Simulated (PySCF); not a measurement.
Gas-phase reaction: 4 HCN + 3 H2 → 2 N2 + C4H10 (n-butane)

Energies from PySCF, thermal terms from the rigid-rotor harmonic-oscillator model, ideal gas at 1 bar. 'Table' is the NASA 1993 thermochemical table (part measured, part estimated). † marks an energy on the PBE0/def2-TZVP geometry and frequencies; other levels use their own. CCSD(T) freezes the core. 6-31G* has spherical d functions here. All species are closed-shell singlets. CCSD(T) isn't extrapolated to the basis-set limit.

```json
[
 {"level": "table", "ΔH°(298 K), kJ": "-665.8"},
 {"level": "BLYP/def2-TZVP†", "ΔH°(298 K), kJ": "-541.4"},
 {"level": "CCSD(T)/def2-SVP†", "ΔH°(298 K), kJ": "___"},
 {"level": "HF/6-31G*", "ΔH°(298 K), kJ": "-698.2"},
 {"level": "PBE0/def2-SVP†", "ΔH°(298 K), kJ": "___"},
 {"level": "PBE0/def2-TZVP", "ΔH°(298 K), kJ": "___"}
]
```

### Question
Some entries are withheld; supply them.

### Answer

- CCSD(T)/def2-SVP†, ΔH°(298 K), kJ: -677.5
- PBE0/def2-SVP†, ΔH°(298 K), kJ: -773.8
- PBE0/def2-TZVP, ΔH°(298 K), kJ: -725.7
